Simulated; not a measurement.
DFT, PBE, plane waves, the program's default PAW files, spin-polarised: Ce2MgGe2, supercell, atoms displaced (from the phase in space group 127, mp-22511) (Mg4Ge8Ce8), 20 atoms, spin-polarised from a ferromagnetic start (1 μB on Ce). Basis and mesh were picked for this test and aren't claimed converged.

- cell = 7.48, 7.48, 8.77 Å; 90, 90, 90°
- distance to the nearest atom = 2.50 to 3.06 Å
- task = single point
- k mesh = 2×2×2
- hamiltonian.xc = pbe
- kind of files = paw
- scf.occupations.method = fermi_dirac
- scf.occupations.width = 0.05 eV
- output.forces = true
- magnetization.spin_polarized = true
- binding of workers (--pin) = off
- k-point pools (--kpoint-pools) = 1
- memory maximum (--max-ram) = 8GiB
- accuracy = medium (default)
- basis.precision = auto (default)
- basis.xc_grid = 2 (default)
- scf.eigensolver.kind = auto (default)
- scf.convergence.dr2_threshold = 1e-07 (default)
- scf.lower_state_search = light (default)
- k-points after symmetry (for each spin) = 8
- bands at the start = 194
- electrons = 248
- plane waves at Γ = 9629
- cutoff (eV) = 420
- FFT grid = 50×50×60
- symmetry operations = 1

Settings of this run: scf.mixing.algorithm = auto, scf.mixing.preconditioner = none; 4 threads.

| iteration | dr2 (eV) | Hψ |
|---|---|---|
| 1 | 3.53e1 | 12390 |
| 2 | 7.73e0 | 7397 |
| 3 | 1.13e1 | 6415 |
| 4 | 9.37e0 | 5110 |
| 5 | 1.53e0 | 4451 |
| 6 | 5.25e-1 | 4738 |
| 7 | 5.43e-2 | 6089 |
| 8 | 5.68e-2 | 6723 |
| 9 | 9.59e-3 | 5066 |
| 10 | 1.38e-2 | 5917 |
| 11 | 3.25e-3 | 5914 |
| 12 | 1.52e-3 | 5742 |
| 13 | 1.31e-3 | 5586 |
| 14 | 1.03e-3 | 3943 |
| … | … | … |
| 43 | 4.67e-6 | 6061 |
| 44 | 2.25e-6 | 5990 |
| 45 | 1.69e-5 | 6703 |
| 46 | 2.48e-6 | 5336 |
| 47 | 2.75e-5 | 6592 |
| 48 | 1.97e-5 | 5775 |
| 49 | 6.27e-5 | 6865 |
| 50 | 8.99e-6 | 6897 |
| … | … | … |
| 78 | 6.75e-9 | 5220 |
| 79 | 5.94e-9 | 4155 |
| 80 | 1.29e-7 | 3610 |
| 81 | 5.24e-9 | 4280 |
| 82 | 1.68e-9 | 4690 |
| 83 | 1.78e-9 | 4196 |
| 84 | 1.87e-7 | 3552 |
| 85 | 6.92e-8 | 9802 |

It converged after 85 SCF iterations (all cycles of the run, searches included).

### Question
The cycle is slow. Which setting should be changed?

### Answer
Several could match; the one computed here: scf.mixing.preconditioner = auto (default) (38 SCF iterations (all cycles of the run, searches included)) or scf.mixing.preconditioner = kerker (38 SCF iterations (all cycles of the run, searches included)), all else kept. The other changes of this size gave: scf.mixing.preconditioner = local_kerker (47); scf.mixing.preconditioner = kerker_dos (64). The first change moves the result by: energy under 0.001 meV/atom, forces (largest component) 0.087 meV/Å, magnetization under 0.001 μB/atom, absolute magnetization under 0.001 μB/atom. Counts are of single runs.

Keys are those of the program.
